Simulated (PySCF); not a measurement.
Calculation: PBE0-D4/def2-TZVP (PySCF 2.14.0).

```python
import json, numpy as np
from pyscf import gto, dft
from fastk import lowrank_exchange
atoms = """
C     -0.787145    -0.037980     0.046216
C      0.530719     0.025092    -0.031240
Cl     1.567770    -0.831262     1.035122
Cl     1.349948     0.969992    -1.206651
H     -1.401575     0.518976    -0.647401
H     -1.260569    -0.646991     0.803703
"""
def scf(charge, spin, dm0=None):
    mol = gto.M(atom=atoms, basis='def2-tzvp', ecp={}, charge=charge, spin=spin, verbose=4, max_memory=5040)
    mf = dft.KS(mol, xc='pbe0').density_fit(auxbasis="def2-universal-jkfit")
    mf.disp = 'd4'
    mf.grids.level = 3
    mf.conv_tol = 1e-8
    mf.max_cycle = 60
    mf.kernel(dm0)
    if not mf.converged:
        mf = mf.newton().run(mf.mo_coeff, mf.mo_occ).undo_soscf()
    return mf
mf = scf(0, 0)
lowrank_exchange(mf)  # same exchange matrices as the stock routine, built faster for response steps
e, occ = np.ravel(mf.mo_energy), np.ravel(mf.mo_occ)
ev = 27.211386245988
occupied, empty = np.sort(e[occ > 0]) * ev, np.sort(e[occ == 0]) * ev
print("highest occupied levels (eV):", np.round(occupied[-6:], 3))
print("lowest empty levels (eV):", np.round(empty[:6], 3))
res = dict(converged=bool(mf.converged), energy=mf.e_tot, dispersion=float(mf.get_dispersion()) if mf.do_disp() else 0.0, nlc=bool(mf.do_nlc()), nao=mf.mol.nao, cycles=mf.cycles,
           occupied=occupied[-8:].tolist(), empty=empty[:8].tolist(), dipole=mf.dip_moment().tolist(), s2=float(mf.spin_square()[0]),
           mulliken=mf.mulliken_pop(verbose=3)[1].tolist(), meta_lowdin=mf.mulliken_meta(verbose=3)[1].tolist())
mf.grids = dft.gen_grid.Grids(mf.mol).set(level=1).build()  # coarser grid for the response steps
for singlet, n in ((True, 6), (False, 3)):
    td = mf.TDA(); td.singlet = singlet; td.nstates = n; td.conv_tol = 1e-4; td.kernel(); td.analyze(verbose=3)
    res["singlets" if singlet else "triplets"] = dict(e=(td.e * ev).tolist(), converged=np.ravel(td.converged).tolist(), f=td.oscillator_strength().tolist() if singlet else None)
dm = mf.make_rdm1()
res["vertical"] = []
for charge, spin in [(1, 1)]:
    ion = scf(charge, spin, np.array([dm / 2, dm / 2]) if dm.ndim == 2 else dm.sum(0))
    res["vertical"].append(dict(charge=charge, spin=spin, energy=ion.e_tot, converged=bool(ion.converged), s2=float(ion.spin_square()[0]), homo=float(np.ravel(ion.mo_energy)[np.ravel(ion.mo_occ) > 0].max() * ev)))
json.dump(res, open("result.json", "w"))
```

Output (fastk is a local helper that only speeds up exchange builds; the second block of atomic charges is the meta-Löwdin one):

```
nuclear repulsion = 191.131085188732
number of shells = 56
number of NR pGTOs = 234
number of NR cGTOs = 148
basis = def2-tzvp
ecp = {}

******** <class 'pyscf.df.df_jk.DFRKS'> ********
method = DFRKS
initial guess = minao
damping factor = 0
level_shift factor = 0
DIIS = <class 'pyscf.scf.diis.CDIIS'>
diis_start_cycle = 1
diis_space = 8
diis_damp = 0
SCF conv_tol = 1e-08
SCF conv_tol_grad = None
SCF max_cycles = 60
direct_scf = False
XC library pyscf.dft.libxc version 7.1.2
    S. Lehtola, C. Steigemann, M. J. T. Oliveira, and M. A. L. Marques,  SoftwareX 7, 1–5 (2018)
XC functionals = pbe0
    C. Adamo and V. Barone,  J. Chem. Phys. 110, 6158 (1999)
    M. Ernzerhof and G. E. Scuseria,  J. Chem. Phys. 110, 5029 (1999)
radial grids:
    Treutler-Ahlrichs [JCP 102, 346 (1995); DOI:10.1063/1.469408] (M4) radial grids

becke partition: Becke, JCP 88, 2547 (1988); DOI:10.1063/1.454033
grids dens level: 3
symmetrized grids: False
small_rho_cutoff = 0
Initial guess from minao.
tot grids = 85616
******** <class 'pyscf.df.df.DF'> ********
auxbasis = def2-universal-jkfit
Calc dispersion correction with DFTD4.
Parameters: xc=pbe0, atm=True
init E= -997.922744161183
  HOMO = -0.284013732509834  LUMO = -0.059055603801152  gap/eV = 6.12142
cycle= 1 E= -997.415569505835  delta_E= 0.507  |g|= 0.38  |ddm|= 2.06
  HOMO = -0.272461348375142  LUMO = -0.0263834057993267  gap/eV = 6.69612
cycle= 2 E= -997.36020952611  delta_E= 0.0554  |g|= 0.623  |ddm|= 0.582
  HOMO = -0.269884294183896  LUMO = -0.0162631147112329  gap/eV = 6.90138
cycle= 3 E= -997.44844864972  delta_E= -0.0882  |g|= 0.0641  |ddm|= 0.394
  HOMO = -0.280912022182711  LUMO = -0.0245891017154776  gap/eV = 6.97490
cycle= 4 E= -997.449511976182  delta_E= -0.00106  |g|= 0.021  |ddm|= 0.0792
  HOMO = -0.278164921618142  LUMO = -0.0215887500115493  gap/eV = 6.98179
cycle= 5 E= -997.449604993963  delta_E= -9.3e-05  |g|= 0.00426  |ddm|= 0.0194
  HOMO = -0.278547310040697  LUMO = -0.0220733640364799  gap/eV = 6.97901
cycle= 6 E= -997.449608605451  delta_E= -3.61e-06  |g|= 0.00256  |ddm|= 0.00519
  HOMO = -0.278379072014776  LUMO = -0.0218243650600307  gap/eV = 6.98121
cycle= 7 E= -997.449610232828  delta_E= -1.63e-06  |g|= 0.000313  |ddm|= 0.00201
  HOMO = -0.27839156450116  LUMO = -0.0218398728937181  gap/eV = 6.98113
cycle= 8 E= -997.449610255235  delta_E= -2.24e-08  |g|= 7.73e-05  |ddm|= 0.000363
  HOMO = -0.278388645816051  LUMO = -0.0218381457805918  gap/eV = 6.98109
cycle= 9 E= -997.449610256616  delta_E= -1.38e-09  |g|= 1.54e-05  |ddm|= 8.04e-05
  HOMO = -0.278389993233588  LUMO = -0.0218396534303835  gap/eV = 6.98109
Extra cycle  E= -997.449610256563  delta_E= 5.32e-11  |g|= 2e-05  |ddm|= 2.69e-05
converged SCF energy = -997.449610256563
highest occupied levels (eV): [-11.788 -11.454  -9.868  -9.551  -9.016  -7.575]
lowest empty levels (eV): [-0.594  0.276  1.159  2.161  3.541  3.753]
Calc dispersion correction with DFTD4.
Parameters: xc=pbe0, atm=True
Dipole moment(X, Y, Z, Debye): -1.24832, -0.05944,  0.07294
 ** Mulliken atomic charges  **
charge of    0C =     -0.29373
charge of    1C =      0.08190
charge of    2Cl =     -0.05103
charge of    3Cl =     -0.05096
charge of    4H =      0.15690
charge of    5H =      0.15692
 ** Mulliken atomic charges  **
charge of    0C =     -0.28724
charge of    1C =      0.00447
charge of    2Cl =     -0.00859
charge of    3Cl =     -0.00849
charge of    4H =      0.14992
charge of    5H =      0.14993
tot grids = 27936

******** <class 'pyscf.tdscf.rks.TDA'> for <class 'pyscf.df.df_jk.DFRKS'> ********
nstates = 6 singlet
deg_eia_thresh = 1.000e-03
wfnsym = None
conv_tol = 0.0001
eigh lindep = 1e-12
eigh level_shift = 0
eigh max_cycle = 100

Excitation energies (eV)
[6.25586593 6.87556903 6.9514014  6.98468165 7.55863902 7.61879753]

** Singlet excitation energies and oscillator strengths **
Excited State   1:      6.25587 eV    198.19 nm  f=0.0002
Excited State   2:      6.87557 eV    180.33 nm  f=0.0000
Excited State   3:      6.95140 eV    178.36 nm  f=0.4002
Excited State   4:      6.98468 eV    177.51 nm  f=0.0000
Excited State   5:      7.55864 eV    164.03 nm  f=0.0036
Excited State   6:      7.61880 eV    162.73 nm  f=0.0002

******** <class 'pyscf.tdscf.rks.TDA'> for <class 'pyscf.df.df_jk.DFRKS'> ********
nstates = 3 triplet
deg_eia_thresh = 1.000e-03
wfnsym = None
conv_tol = 0.0001
eigh lindep = 1e-12
eigh level_shift = 0
eigh max_cycle = 100

Excitation energies (eV)
[3.95885937 5.70427058 6.45940826]

** Triplet excitation energies and oscillator strengths **
Excited State   1:      3.95886 eV    313.18 nm  f=0.0000
Excited State   2:      5.70427 eV    217.35 nm  f=0.0000
Excited State   3:      6.45941 eV    191.94 nm  f=0.0000

nuclear repulsion = 191.131085188732
number of shells = 56
number of NR pGTOs = 234
number of NR cGTOs = 148
basis = def2-tzvp
ecp = {}

******** <class 'pyscf.df.df_jk.DFUKS'> ********
method = DFUKS
initial guess = minao
damping factor = 0
level_shift factor = 0
DIIS = <class 'pyscf.scf.diis.CDIIS'>
diis_start_cycle = 1
diis_space = 8
diis_damp = 0
SCF conv_tol = 1e-08
SCF conv_tol_grad = None
SCF max_cycles = 60
direct_scf = False
number electrons alpha = 24  beta = 23
XC library pyscf.dft.libxc version 7.1.2
    S. Lehtola, C. Steigemann, M. J. T. Oliveira, and M. A. L. Marques,  SoftwareX 7, 1–5 (2018)
XC functionals = pbe0
    C. Adamo and V. Barone,  J. Chem. Phys. 110, 6158 (1999)
    M. Ernzerhof and G. E. Scuseria,  J. Chem. Phys. 110, 5029 (1999)
radial grids:
    Treutler-Ahlrichs [JCP 102, 346 (1995); DOI:10.1063/1.469408] (M4) radial grids

becke partition: Becke, JCP 88, 2547 (1988); DOI:10.1063/1.454033
grids dens level: 3
symmetrized grids: False
small_rho_cutoff = 0
tot grids = 85616
******** <class 'pyscf.df.df.DF'> ********
auxbasis = def2-universal-jkfit
Calc dispersion correction with DFTD4.
Parameters: xc=pbe0, atm=True
init E= -997.449040990889
  alpha nocc = 24  HOMO = -0.278388495099655  LUMO = -0.0218385602414699
  beta  nocc = 23  HOMO = -0.33133934490313  LUMO = -0.278388495099655

WARN: HOMO -0.278388495099655 >= LUMO -0.278388495099655

cycle= 1 E= -997.056651697965  delta_E= 0.392  |g|= 0.227  |ddm|= 0.522
  alpha nocc = 24  HOMO = -0.588193226485832  LUMO = -0.314604559019322
  beta  nocc = 23  HOMO = -0.584566848290661  LUMO = -0.5042783600375
  HOMO = -0.584566848291  LUMO = -0.504278360037  gap/eV = 2.18476
cycle= 2 E= -997.039733960666  delta_E= 0.0169  |g|= 0.313  |ddm|= 0.458
  alpha nocc = 24  HOMO = -0.559996482883669  LUMO = -0.248911161149303
  beta  nocc = 23  HOMO = -0.574723392978437  LUMO = -0.450785788367387
  HOMO = -0.559996482884  LUMO = -0.450785788367  gap/eV = 2.97177
cycle= 3 E= -997.089012728401  delta_E= -0.0493  |g|= 0.0782  |ddm|= 0.217
  alpha nocc = 24  HOMO = -0.552792241593053  LUMO = -0.24477913319957
  beta  nocc = 23  HOMO = -0.560216798154807  LUMO = -0.441273114599237
  HOMO = -0.552792241593  LUMO = -0.441273114599  gap/eV = 3.03459
cycle= 4 E= -997.091577844308  delta_E= -0.00257  |g|= 0.0134  |ddm|= 0.0606
  alpha nocc = 24  HOMO = -0.552055574447708  LUMO = -0.241334245729101
  beta  nocc = 23  HOMO = -0.557537506955161  LUMO = -0.436779124701594
  HOMO = -0.552055574448  LUMO = -0.436779124702  gap/eV = 3.13683
cycle= 5 E= -997.091699981999  delta_E= -0.000122  |g|= 0.00941  |ddm|= 0.0169
  alpha nocc = 24  HOMO = -0.552446913396416  LUMO = -0.240854746439215
  beta  nocc = 23  HOMO = -0.558802468183482  LUMO = -0.436385061064623
  HOMO = -0.552446913396  LUMO = -0.436385061065  gap/eV = 3.15820
cycle= 6 E= -997.091749566005  delta_E= -4.96e-05  |g|= 0.00249  |ddm|= 0.0076
  alpha nocc = 24  HOMO = -0.553070996602905  LUMO = -0.240820193597576
  beta  nocc = 23  HOMO = -0.558808538695398  LUMO = -0.436122086355699
  HOMO = -0.553070996603  LUMO = -0.436122086356  gap/eV = 3.18234
cycle= 7 E= -997.091759890305  delta_E= -1.03e-05  |g|= 0.00102  |ddm|= 0.00488
  alpha nocc = 24  HOMO = -0.553217284543158  LUMO = -0.240829742055559
  beta  nocc = 23  HOMO = -0.558931853706248  LUMO = -0.436101918633483
  HOMO = -0.553217284543  LUMO = -0.436101918633  gap/eV = 3.18687
cycle= 8 E= -997.091761026652  delta_E= -1.14e-06  |g|= 0.000377  |ddm|= 0.00171
  alpha nocc = 24  HOMO = -0.553217347238192  LUMO = -0.240794695736802
  beta  nocc = 23  HOMO = -0.558937130341019  LUMO = -0.43607887494904
  HOMO = -0.553217347238  LUMO = -0.436078874949  gap/eV = 3.18750
cycle= 9 E= -997.091761146704  delta_E= -1.2e-07  |g|= 9.04e-05  |ddm|= 0.000576
  alpha nocc = 24  HOMO = -0.553205138960442  LUMO = -0.240782181129083
  beta  nocc = 23  HOMO = -0.558939662925261  LUMO = -0.436072330036009
  HOMO = -0.55320513896  LUMO = -0.436072330036  gap/eV = 3.18735
cycle= 10 E= -997.091761153807  delta_E= -7.1e-09  |g|= 3.16e-05  |ddm|= 0.000134
  alpha nocc = 24  HOMO = -0.553206974303561  LUMO = -0.240785537918011
  beta  nocc = 23  HOMO = -0.558942242772975  LUMO = -0.436075759346391
  HOMO = -0.553206974304  LUMO = -0.436075759346  gap/eV = 3.18730
Extra cycle  E= -997.091761154199  delta_E= -3.91e-10  |g|= 2.72e-05  |ddm|= 5.06e-05
converged SCF energy = -997.091761154199  <S^2> = 0.75619717  2S+1 = 2.0061876
```

Cost: very roughly 80 core-seconds.
